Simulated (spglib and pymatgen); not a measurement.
```cif
data_CdHg3Te4
_chemical_formula_sum 'Cd1 Hg3 Te4'
_space_group_name_H-M_alt 'P-43m'
_space_group_IT_number 215
_space_group_name_Hall 'P -4 2 3'
_cell_length_a 6.57103
_cell_length_b 6.57103
_cell_length_c 6.57103
_cell_angle_alpha 90.000
_cell_angle_beta 90.000
_cell_angle_gamma 90.000
loop_
_atom_site_label
_atom_site_type_symbol
_atom_site_symmetry_multiplicity
_atom_site_Wyckoff_symbol
_atom_site_fract_x
_atom_site_fract_y
_atom_site_fract_z
_atom_site_occupancy
Cd1 Cd 1 a 0.00000 0.00000 0.00000 1
Hg1 Hg 3 c 0.00000 0.50000 0.50000 1
Te1 Te 4 e 0.24983 0.24983 0.24983 1
```

### Question
How many optical modes are there at Γ, of which symmetry, and which show in IR and Raman spectra?

### Answer
Point group -43m, 8 atoms in the primitive cell, 24 modes. Γ = A1 + E + 2T1 + 5T2. Acoustic: T2. IR active: 4T2. Raman active: A1 + E + 4T2. Silent: 2T1. (Labels as in phonopy's character tables, standard setting.)

The structure is the DFT-relaxed one (GGA, GGA+U or r2SCAN) of Materials Project entry mp-1120716. By spglib and pymatgen, symprec 0.01 Å.
